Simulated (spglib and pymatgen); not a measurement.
```cif
data_Ca10Ga4Sb12
_chemical_formula_sum 'Ca10 Ga4 Sb12'
_space_group_name_H-M_alt 'Pbam'
_space_group_IT_number 55
_space_group_name_Hall '-P 2 2ab'
_cell_length_a 12.15409
_cell_length_b 14.05104
_cell_length_c 4.46869
_cell_angle_alpha 90.000
_cell_angle_beta 90.000
_cell_angle_gamma 90.000
loop_
_atom_site_label
_atom_site_type_symbol
_atom_site_symmetry_multiplicity
_atom_site_Wyckoff_symbol
_atom_site_fract_x
_atom_site_fract_y
_atom_site_fract_z
_atom_site_occupancy
Ca1 Ca 4 h 0.17251 0.01555 0.50000 1
Ca2 Ca 2 d 0.00000 0.50000 0.50000 1
Ca3 Ca 4 h 0.40821 0.24770 0.50000 1
Ga1 Ga 4 g 0.16998 0.21123 0.00000 1
Sb1 Sb 4 g 0.47619 0.40025 0.00000 1
Sb2 Sb 4 h 0.16175 0.32118 0.50000 1
Sb3 Sb 4 g 0.34395 0.09257 0.00000 1
```

Q: Compute the powder pattern for Cu Kα radiation (λ = 1.54184 Å).

A: Simulated powder pattern, Cu Kα, λ = 1.54184 Å (kinematic, ideal powder, no thermal factors, no anomalous dispersion; the 30 strongest lines at most, above 1 %, up to 2θ = 90°):

```json
[
 {"2θ (°)": "22.12", "d (Å)": "4.019", "I/Imax (%)": "26", "hkl": "(111)"},
 {"2θ (°)": "22.84", "d (Å)": "3.893", "I/Imax (%)": "48", "hkl": "(310)"},
 {"2θ (°)": "23.99", "d (Å)": "3.710", "I/Imax (%)": "47", "hkl": "(230)"},
 {"2θ (°)": "24.72", "d (Å)": "3.601", "I/Imax (%)": "100", "hkl": "(121)"},
 {"2θ (°)": "25.54", "d (Å)": "3.487", "I/Imax (%)": "21", "hkl": "(211)"},
 {"2θ (°)": "26.41", "d (Å)": "3.375", "I/Imax (%)": "20", "hkl": "(140)"},
 {"2θ (°)": "28.57", "d (Å)": "3.125", "I/Imax (%)": "27", "hkl": "(131)"},
 {"2θ (°)": "29.14", "d (Å)": "3.064", "I/Imax (%)": "36", "hkl": "(330)"},
 {"2θ (°)": "30.09", "d (Å)": "2.970", "I/Imax (%)": "31", "hkl": "(410)"},
 {"2θ (°)": "30.45", "d (Å)": "2.935", "I/Imax (%)": "61", "hkl": "(311)"},
 {"2θ (°)": "31.34", "d (Å)": "2.854", "I/Imax (%)": "80", "hkl": "(231)"},
 {"2θ (°)": "32.42", "d (Å)": "2.762", "I/Imax (%)": "37", "hkl": "(041)"},
 {"2θ (°)": "33.27", "d (Å)": "2.693", "I/Imax (%)": "16", "hkl": "(141)"},
 {"2θ (°)": "35.52", "d (Å)": "2.527", "I/Imax (%)": "37", "hkl": "(331)"},
 {"2θ (°)": "35.71", "d (Å)": "2.514", "I/Imax (%)": "15", "hkl": "(241)"},
 {"2θ (°)": "39.01", "d (Å)": "2.309", "I/Imax (%)": "31", "hkl": "(350)"},
 {"2θ (°)": "40.37", "d (Å)": "2.234", "I/Imax (%)": "63", "hkl": "(002)"},
 {"2θ (°)": "43.64", "d (Å)": "2.074", "I/Imax (%)": "42", "hkl": "(061)+(212)"},
 {"2θ (°)": "44.15", "d (Å)": "2.051", "I/Imax (%)": "73", "hkl": "(351)"},
 {"2θ (°)": "44.34", "d (Å)": "2.043", "I/Imax (%)": "58", "hkl": "(521)"},
 {"2θ (°)": "44.74", "d (Å)": "2.026", "I/Imax (%)": "26", "hkl": "(600)"},
 {"2θ (°)": "46.88", "d (Å)": "1.938", "I/Imax (%)": "14", "hkl": "(312)"},
 {"2θ (°)": "47.50", "d (Å)": "1.914", "I/Imax (%)": "15", "hkl": "(232)"},
 {"2θ (°)": "47.72", "d (Å)": "1.906", "I/Imax (%)": "24", "hkl": "(270)"},
 {"2θ (°)": "50.56", "d (Å)": "1.805", "I/Imax (%)": "15", "hkl": "(332)"},
 {"2θ (°)": "57.39", "d (Å)": "1.606", "I/Imax (%)": "19", "hkl": "(352)"},
 {"2θ (°)": "61.82", "d (Å)": "1.501", "I/Imax (%)": "19", "hkl": "(602)"},
 {"2θ (°)": "64.23", "d (Å)": "1.450", "I/Imax (%)": "19", "hkl": "(272)"},
 {"2θ (°)": "64.27", "d (Å)": "1.449", "I/Imax (%)": "29", "hkl": "(661)"},
 {"2θ (°)": "76.03", "d (Å)": "1.252", "I/Imax (%)": "15", "hkl": "(353)"}
]
```

Structure: Materials Project mp-17985, relaxed with DFT. Worked out with spglib and pymatgen to 0.01 Å.
